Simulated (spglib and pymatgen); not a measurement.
# Ti4Ni4Ge7: one structure

An unreduced description of a crystal follows.

```xyz
30
Lattice="12.9736 0.0000 -5.1231 6.4868 -6.4868 2.5616 12.9736 -12.9736 0.0000" Properties=species:S:1:pos:R:3 pbc="T T T"
Ge    15.9511    -9.9469    -0.5711
Ge    25.0740   -13.8259    -3.1326
Ge    18.5872   -12.5547    -0.5711
Ge    10.8292    -7.3391    -0.5711
Ge     5.3644    -3.4601    -0.5711
Ge    21.1950   -15.1908    -0.5711
Ge    24.0520   -16.4337    -0.5711
Ge    14.7082   -12.8039    -0.5711
Ge    17.3160    -6.0679    -3.1326
Ge    13.4653    -9.9469    -0.5711
Ge    14.7082    -7.0899    -0.5711
Ge    21.1950    -9.9469    -4.4085
Ge     8.2214    -4.7030    -0.5711
Ge    14.7082    -3.4601    -4.4183
Ni    23.1371   -14.4915    -1.8518
Ni     6.2793    -1.5180    -1.8518
Ni    12.7661   -11.8890     0.7097
Ni    16.6503    -8.0048    -1.8518
Ni    10.1636    -5.4023    -1.8518
Ni    16.6503   -11.8890    -1.8518
Ni    12.7661    -8.0048    -1.8518
Ni     6.2793    -5.4023     0.7097
Ti     3.4861    -1.7087    -0.5710
Ti    25.9303   -18.1851    -0.5711
Ti    14.7082    -5.9165    -3.1326
Ti    19.4436    -8.1955    -3.1326
Ti    22.9464   -11.6983    -3.1326
Ti    12.2518    -3.4601    -3.1326
Ti    14.7082   -13.9773     1.9905
Ti    17.1646   -16.4337     1.9905
```

Problem. What is the symmetry of this crystal? Give space group, standard cell and sites.

Solution. Tetragonal, point group 4/mmm, Pearson symbol tI60; the primitive cell holds 30 atoms. Sites, in one of the equivalent choices of origin:

Space group I4/mmm (No. 139); a = b = 12.9736 Å, c = 5.1231 Å, α = β = γ = 90.00°

| atom | site | symmetry | x | y | z |
|---|---|---|---|---|---|
| Ti | 8h | m.2m | 0.1350 | 0.1350 | 0.0000 |
| Ti | 8j | m2m. | 0.0000 | 0.1893 | 0.5000 |
| Ni | 16k | ..2 | 0.1497 | 0.3503 | 0.2500 |
| Ge | 8j | m2m. | 0.0958 | 0.5000 | 0.0000 |
| Ge | 4e | 4mm | 0.0000 | 0.0000 | 0.2490 |
| Ge | 8h | m.2m | 0.2990 | 0.2990 | 0.0000 |
| Ge | 8i | m2m. | 0.0000 | 0.2798 | 0.0000 |

The structure is the DFT-relaxed one (GGA, GGA+U or r2SCAN) of Materials Project entry mp-1193680. (spglib and pymatgen; tolerance 0.01 Å.)
